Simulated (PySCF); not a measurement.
Gas-phase reaction: 5 SiHF₂ ⇌ 2 SiH₂F + SiH + 2 SiF₄

Energies from PySCF, thermal terms from the rigid-rotor harmonic-oscillator model, ideal gas at 1 bar. † marks an energy on the PBE0/def2-TZVP geometry and frequencies; other levels use their own. CCSD(T) freezes the core. Open shells (unrestricted): SiHF₂ (multiplicity 2), SiH₂F (multiplicity 2), SiH (multiplicity 2, electronic degeneracy 4); the rest are closed-shell singlets. Spin-orbit splitting is ignored; it lowers the true energy and changes the entropy of SiH. SiHF₂, SiH₂F: computed as isolated molecules; such fragments, hydroxides, amides, oligomers or adducts are transient or little studied in the gas. CCSD(T) isn't extrapolated to the basis-set limit; its ΔH°(298 K) is -291.1 kJ in def2-SVP and -286.4 kJ in def2-TZVPP. The harmonic model lacks anharmonicity and excited electronic states, which grow with temperature; levels with a mode under 35 cm⁻¹ are left out. Warning, large T1 diagnostic: SiH (CCSD(T)/def2-TZVPP†).

```
level                ΔE electronic, kJ  ΔH°(298 K), kJ  ΔS°(298 K), J/K  ΔG°(2500 K), kJ
-------------------  -----------------  --------------  ---------------  ---------------
CCSD(T)/def2-SVP†                 -291            -291              -95              -74
CCSD(T)/def2-TZVPP†               -287            -286              -95              -69
M06-2X/def2-TZVP†                 -251            -251              -95              -33
PBE/def2-SVP                      -204            -203              -94               14
PBE0/def2-QZVP†                   -221            -221              -95               -3
r2SCAN/def2-TZVP†                 -212            -212              -95                6
LDA/def2-TZVP†                    -223            -223              -95               -5
ωB97M-V/def2-TZVP†                -272            -272              -95              -54
```
ΔH° is lowest at CCSD(T)/def2-SVP† and highest at PBE/def2-SVP. No reference value is set beside these.
